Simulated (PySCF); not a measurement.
Gas-phase reaction: AgH + 2 Cl ⇌ AgCl + HCl

Energies from PySCF (xtb for GFN2), thermal terms from the rigid-rotor harmonic-oscillator model, ideal gas at 1 bar. † marks an energy on the PBE0/def2-TZVP geometry and frequencies; other levels use their own. MP2 and CCSD(T) freeze the core. Open shells (unrestricted): Cl (multiplicity 2); the rest are closed-shell singlets. GFN2 has no spin-polarisation term. Spin-orbit splitting is ignored; it lowers the true energy and changes the entropy of Cl. Ag: scalar-relativistic def2 core potential, no spin-orbit coupling. MP2 isn't extrapolated to the basis-set limit. CCSD(T) isn't extrapolated to the basis-set limit. Warning, large T1 diagnostic: AgH (CCSD(T)/def2-TZVPP†).

```tsv
level	ΔH°(298 K), kJ
CCSD(T)/def2-TZVPP†	-493
GFN2-xTB	(withheld)
M06-2X/def2-TZVP†	-532
MP2/def2-SVP†	-485
PBE/def2-TZVP†	(withheld)
PBE0/def2-QZVP†	-513
r2SCAN/def2-TZVP†	(withheld)
LDA/def2-TZVP†	-567
ωB97M-V/def2-TZVP†	(withheld)
ωB97X-V/def2-TZVP†	-520
```

Q: Some entries are withheld; supply them.

A: 
- GFN2-xTB, ΔH°(298 K), kJ: -378
- PBE/def2-TZVP†, ΔH°(298 K), kJ: -505
- r2SCAN/def2-TZVP†, ΔH°(298 K), kJ: -504
- ωB97M-V/def2-TZVP†, ΔH°(298 K), kJ: -521
